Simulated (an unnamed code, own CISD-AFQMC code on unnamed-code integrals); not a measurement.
H3NSi, SMILES `N[SiH]` (lower singlet) (charge 0, multiplicity 1). This singlet lies 1.81 eV below the relaxed triplet at the level composite: frozen-core CCSD(T) with HF/cc-pVQZ and the correlation energy extrapolated as X^-3 from cc-pVTZ and cc-pVQZ, plus CCSDT(Q) minus CCSD(T) in cc-pVDZ // PBE0-D3(BJ)/def2-TZVP (unnamed code).

Z-matrix (Å, degrees):
```
N
H 1 1.0080
H 1 1.0082 2 112.05
Si 1 1.7070 2 126.27 3 -179.99
H 4 1.5321 1 94.07 2 -0.03
```
Charge 0, spin multiplicity 1.

Frozen-core correlation energies in cc-pVDZ at a geometry from PBE0-D3(BJ)/def2-TZVP, on an HF energy of -345.10956 Ha (<S^2> = 0.00). Wave-function levels are from the unnamed code, the walk from an own CISD-AFQMC code on the unnamed code integrals (time step 0.005/Ha, trial state from CCSD amplitudes, largest double 0.08).

| level | correlation energy (mHa) |
|---|---|
| MP2 | -261.0 |
| CCSD | -290.9 |
| CCSD(T) | -299.0 |
| CCSDT(Q) | -300.5 |

What correlation energy does phaseless AFQMC give, and where does it lie among these levels?

-300.5 ± 0.3 mHa (one standard error). AFQMC minus each level: MP2 -39.4 mHa, CCSD -9.6 mHa, CCSD(T) -1.5 mHa, CCSDT(Q) +0.0 mHa.
